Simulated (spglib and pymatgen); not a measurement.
Space group Cmcm (No. 63); a = 4.280 Å, b = 14.363 Å, c = 10.845 Å, α = 90.00°, β = 90.00°, γ = 90.00°

| atom | site | symmetry | x | y | z |
|---|---|---|---|---|---|
| Ba | 4c | m2m | 0.0000 | 0.2478 | 0.7500 |
| Gd | 4a | 2/m.. | 0.0000 | 0.0000 | 0.0000 |
| Se | 4c | m2m | 0.0000 | 0.0789 | 0.2500 |
| Se | 8f | m.. | 0.0000 | 0.3621 | 0.0509 |
| Au | 4c | m2m | 0.0000 | 0.4647 | 0.2500 |

In the conventional cell, repeated periodically, the Gd atom at (0.0000, 0.0000, 0.0000) of the first cell is replaced by Sc; no atom relaxes.

Task: Which space group has the crystal after this change?

Result: Monoclinic, point group 2/m (order 4, from 8), Pearson symbol mP24. Geometry alone; nothing is said of energy. Sites in one of the equivalent settings:

Space group P2/m (No. 10); a = 10.8451 Å, b = 4.2803 Å, c = 14.3630 Å, α = 90.00°, β = 90.00°, γ = 90.00°

```csv
atom,site,symmetry,x,y,z
Ba,2m,m,0.7500,0.0000,0.2478
Ba,2n,m,0.2500,0.5000,0.2522
Sc,1a,2/m,0.0000,0.0000,0.0000
Gd,1d,2/m,0.5000,0.0000,0.0000
Se,2n,m,0.2500,0.5000,0.5789
Se,2m,m,0.2500,0.0000,0.0790
Se,2m,m,0.0509,0.0000,0.3621
Se,2n,m,0.0509,0.5000,0.8621
Se,2n,m,0.5509,0.5000,0.1379
Se,2m,m,0.4491,0.0000,0.3621
Au,2m,m,0.2500,0.0000,0.4647
Au,2n,m,0.7500,0.5000,0.0353
Gd,1f,2/m,0.0000,0.5000,0.5000
Gd,1h,2/m,0.5000,0.5000,0.5000
```

The structure is the DFT-relaxed one (GGA, GGA+U or r2SCAN) of Materials Project entry mp-19942. By spglib and pymatgen, symprec 0.01 Å.
